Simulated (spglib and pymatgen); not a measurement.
# Li₅NbO₅ structure problem

```cif
data_Li10Nb2O10
_chemical_formula_sum 'Li10 Nb2 O10'
_space_group_name_H-M_alt 'C2/m'
_space_group_IT_number 12
_space_group_name_Hall '-C 2y'
_cell_length_a 9.86353
_cell_length_b 4.06521
_cell_length_c 5.88505
_cell_angle_alpha 90.000
_cell_angle_beta 108.893
_cell_angle_gamma 90.000
loop_
_atom_site_label
_atom_site_type_symbol
_atom_site_symmetry_multiplicity
_atom_site_Wyckoff_symbol
_atom_site_fract_x
_atom_site_fract_y
_atom_site_fract_z
_atom_site_occupancy
Li1 Li 4 i 0.28704 0.00000 0.65633 1
Li2 Li 4 i 0.30772 0.00000 0.14025 1
Li3 Li 2 c 0.50000 0.50000 0.50000 1
Nb1 Nb 2 a 0.00000 0.00000 0.00000 1
O1 O 4 i 0.14504 0.00000 0.82531 1
O2 O 4 i 0.15792 0.00000 0.31749 1
O3 O 2 b 0.00000 0.50000 0.00000 1
```

**Question.** With the formal charges Li +1, Nb +5, O -2, give the electrostatic site potentials and the Ewald energy per formula unit.

**Answer.** Ewald energy -282.17 eV per Li5NbO5 (-27225 kJ/mol). Potentials: Li (4i at 0.287, 0.000, 0.656) -16.20 V, Li (4i at 0.308, 0.000, 0.140) -13.93 V, Li (2c) -14.13 V, Nb (2a) -48.53 V, O (4i at 0.145, 0.000, 0.825) 24.53 V, O (4i at 0.158, 0.000, 0.317) 23.33 V, O (2b) 27.94 V (zero of potential: the cell average). This is the point-charge term alone, without repulsion, polarisation or covalency.

The structure is the DFT-relaxed one (GGA, GGA+U or r2SCAN) of Materials Project entry mp-770649. Worked out with spglib and pymatgen to 0.01 Å.
